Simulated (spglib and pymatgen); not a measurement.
**PrMgNi$_{4}$ structure problem**

This cell was written in a non-standard basis with a shifted origin.

```
CELL_PARAMETERS angstrom
      7.04867     7.04867     7.04867
      3.52434     3.52434     7.04867
      0.00000    -3.52434    -3.52434
ATOMIC_POSITIONS crystal
  Mg 0.21088 0.98889 0.56297
  Ni 0.58415 0.98889 0.56297
  Ni 0.58415 0.98889 0.05605
  Ni 0.58415 0.49581 0.06989
  Ni 0.09107 0.48197 0.56297
  Pr 0.96088 0.98889 0.56297
```

Find the space group, the conventional cell and the occupied Wyckoff positions.

Cubic, point group -43m, Pearson symbol cF24; the primitive cell holds 6 atoms. Sites, in one of the equivalent choices of origin:

Space group F-43m (No. 216); a = 7.0487 Å, b = 7.0487 Å, c = 7.0487 Å, α = 90.00°, β = 90.00°, γ = 90.00°

| atom | site | symmetry | x | y | z |
|---|---|---|---|---|---|
| Pr | 4b | -43m | 0.5000 | 0.5000 | 0.5000 |
| Mg | 4c | -43m | 0.2500 | 0.2500 | 0.2500 |
| Ni | 16e | .3m | 0.8767 | 0.8767 | 0.8767 |

Structure: Materials Project mp-13436, relaxed with DFT. By spglib and pymatgen, symprec 0.01 Å.
